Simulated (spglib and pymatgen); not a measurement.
# CeGdN2 structure problem

The cell below is in an arbitrary setting: basis, origin, orientation and order of atoms are not standard.

```yaml
crystal:
  lattice:
    - [3.80298, 0.58032, 4.80336]
    - [1.77816, 6.87761, 0.35139]
    - [-2.27369, 2.49530, -1.14845]
  atoms:
    - { symbol: Ce, position: [0.61951, 0.92052, 0.58403] }
    - { symbol: Gd, position: [0.61951, 0.42052, 0.58403] }
    - { symbol: N, position: [0.11951, 0.92052, 0.08403] }
    - { symbol: N, position: [0.11951, 0.42052, 0.08403] }
```

**Question.** Determine the space group and list the independent atoms.

**Answer.** Tetragonal, point group 4/mmm, Pearson symbol tP4; the primitive cell holds 4 atoms. Sites, in one of the equivalent choices of origin:

Space group P4/mmm (No. 123); a = 3.5658 Å, b = 3.5658 Å, c = 5.0156 Å, α = 90.00°, β = 90.00°, γ = 90.00°

```json
[
 {"atom": "Ce", "site": "1d", "symmetry": "4/mmm", "x": "0.5000", "y": "0.5000", "z": "0.5000"},
 {"atom": "Gd", "site": "1a", "symmetry": "4/mmm", "x": "0.0000", "y": "0.0000", "z": "0.0000"},
 {"atom": "N", "site": "1b", "symmetry": "4/mmm", "x": "0.0000", "y": "0.0000", "z": "0.5000"},
 {"atom": "N", "site": "1c", "symmetry": "4/mmm", "x": "0.5000", "y": "0.5000", "z": "0.0000"}
]
```

Structure: Materials Project mp-1226544, relaxed with DFT. Worked out with spglib and pymatgen to 0.01 Å.
